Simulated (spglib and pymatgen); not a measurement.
Space group P2/m (No. 10); a = 7.5075 Å, b = 4.3920 Å, c = 7.7014 Å, α = 90.00°, β = 108.07°, γ = 90.00°

```json
[
 {"atom": "Ca", "site": "1g", "symmetry": "2/m", "x": "0.5000", "y": "0.0000", "z": "0.5000"},
 {"atom": "Ho", "site": "1a", "symmetry": "2/m", "x": "0.0000", "y": "0.0000", "z": "0.0000"},
 {"atom": "Ho", "site": "1e", "symmetry": "2/m", "x": "0.5000", "y": "0.5000", "z": "0.0000"},
 {"atom": "Te", "site": "2n", "symmetry": "m", "x": "0.2395", "y": "0.5000", "z": "0.2438"},
 {"atom": "Te", "site": "2m", "symmetry": "m", "x": "0.7457", "y": "0.0000", "z": "0.2366"}
]
```

Question: How many optical modes are there at Γ, of which symmetry, and which show in IR and Raman spectra?

Answer: Point group 2/m, 7 atoms in the primitive cell, 21 modes. Γ = 4Ag + 2Bg + 5Au + 10Bu. Acoustic: Au + 2Bu. IR active: 4Au + 8Bu. Raman active: 4Ag + 2Bg. Silent: none. (Labels as in phonopy's character tables, standard setting.)

Structure: Materials Project mp-1227385, relaxed with DFT. (spglib and pymatgen; tolerance 0.01 Å.)
